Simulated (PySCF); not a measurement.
Gas-phase reaction: GaH3 + NH2 + 5 Cl = GaCl2NH2 + 3 HCl

Method: PySCF energies plus ideal-gas RRHO corrections (1 bar). † marks an energy on the PBE0/def2-TZVP geometry and frequencies; other levels use their own. MP2 and CCSD(T) freeze the core. 6-31G* has spherical d functions here. Open shells (unrestricted): NH2 (multiplicity 2), Cl (multiplicity 2, electronic degeneracy 6); the rest are closed-shell singlets. Spin-orbit splitting is ignored; it lowers the true energy and changes the entropy of Cl. B3LYP is the form with VWN-RPA correlation. Ga: all electrons, no relativistic terms. GaH3, GaCl2NH2: computed as isolated molecules; such fragments, hydroxides, amides, oligomers or adducts are transient or little studied in the gas. MP2 isn't extrapolated to the basis-set limit; its ΔH°(298 K) is -1501.1 kJ in def2-SVP and -1615.2 kJ in def2-TZVPP. CCSD(T) isn't extrapolated to the basis-set limit; its ΔH°(298 K) is -1424.7 kJ in def2-SVP and -1512.5 kJ in def2-TZVPP. The harmonic model lacks anharmonicity and excited electronic states, which grow with temperature; levels with a mode under 35 cm⁻¹ are left out. Soft modes under 120 cm⁻¹ make the harmonic entropy rough for GaCl2NH2. Warning, point group unlike the PBE0 one: GaCl2NH2 (B3LYP/6-31G*).

| level | ΔE electronic, kJ | ΔH°(298 K), kJ | ΔS°(298 K), J/K | ΔG°(2500 K), kJ |
|---|---|---|---|---|
| B3LYP/6-31G* | -1421 | -1400 | -350 | -507 |
| B3LYP/def2-TZVP† | -1490 | -1468 | -345 | -590 |
| CCSD(T)/def2-SVP† | -1447 | -1425 | -345 | -546 |
| MP2/def2-TZVPP† | -1637 | -1615 | -345 | -737 |
| PBE0/def2-TZVP | -1559 | -1538 | -345 | -659 |
ΔH° is lowest at MP2/def2-TZVPP† and highest at B3LYP/6-31G*. No reference value is set beside these.
